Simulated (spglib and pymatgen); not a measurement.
```cif
data_Ba6Fe4O18W2
_chemical_formula_sum 'Ba6 Fe4 W2 O18'
_space_group_name_H-M_alt 'P63mc'
_space_group_IT_number 186
_space_group_name_Hall 'P 6c -2c'
_cell_length_a 5.86010
_cell_length_b 5.86010
_cell_length_c 14.38422
_cell_angle_alpha 90.000
_cell_angle_beta 90.000
_cell_angle_gamma 120.000
loop_
_atom_site_label
_atom_site_type_symbol
_atom_site_symmetry_multiplicity
_atom_site_Wyckoff_symbol
_atom_site_fract_x
_atom_site_fract_y
_atom_site_fract_z
_atom_site_occupancy
Ba1 Ba 2 a 0.00000 0.00000 0.24630 1
Ba2 Ba 2 b 0.66667 0.33333 0.41240 1
Ba3 Ba 2 b 0.66667 0.33333 0.10010 1
Fe1 Fe 2 a 0.00000 0.00000 0.00660 1
Fe2 Fe 2 b 0.33333 0.66667 0.14380 1
W1 W 2 b 0.33333 0.66667 0.34150 1
O1 O 6 c 0.03080 0.51540 0.25480 1
O2 O 6 c 0.17125 0.34250 0.41470 1
O3 O 6 c 0.16430 0.32860 0.08030 1
```

**Question.** Which lines does a powder of this crystal give with Cu Kα radiation (λ = 1.54184 Å)?

**Answer.** Simulated powder pattern, Cu Kα, λ = 1.54184 Å (kinematic, ideal powder, no thermal factors, no anomalous dispersion; the 30 strongest lines at most, above 1 %, up to 2θ = 90°):

```csv
2θ (°),d (Å),I/Imax (%),hkl
12.31,7.192,7.6,(0002)
18.54,4.786,12,(1 0 -1 1)
21.43,4.147,7.5,(1 0 -1 2)
24.76,3.596,4.8,(0004)
25.56,3.485,31,(1 0 -1 3)
30.47,2.934,58,(1 0 -1 4)
30.51,2.930,100,(1 1 -2 0)
35.88,2.503,16,(1 0 -1 5)
37.59,2.393,7.1,(2 0 -2 2)
39.68,2.271,8.2,(1 1 -2 4)
40.21,2.243,19,(2 0 -2 3)
43.66,2.073,34,(2 0 -2 4)
47.75,1.905,12,(1 0 -1 7)
47.80,1.903,12,(2 0 -2 5)
51.30,1.781,8.8,(2 1 -3 3)
54.19,1.692,23,(2 1 -3 4)
54.22,1.692,20,(3 0 -3 0)
57.73,1.597,9.2,(2 0 -2 7)
57.77,1.596,9.7,(2 1 -3 5)
60.76,1.524,5.4,(1 0 -1 9)
63.50,1.465,19,(2 2 -4 0)
66.71,1.402,10,(2 1 -3 7)
69.51,1.352,6.0,(2 0 -2 9)
72.05,1.311,10.0,(3 1 -4 4)
77.78,1.228,5.0,(2 1 -3 9)
80.23,1.196,5.1,(4 0 -4 4)
83.19,1.161,5.2,(3 1 -4 7)
88.03,1.109,5.5,(1 1 -2 12)
88.21,1.108,6.0,(3 2 -5 4)
88.23,1.107,11,(4 1 -5 0)
```

The structure is the DFT-relaxed one (GGA, GGA+U or r2SCAN) of Materials Project entry mp-1228376. (spglib and pymatgen; tolerance 0.01 Å.)
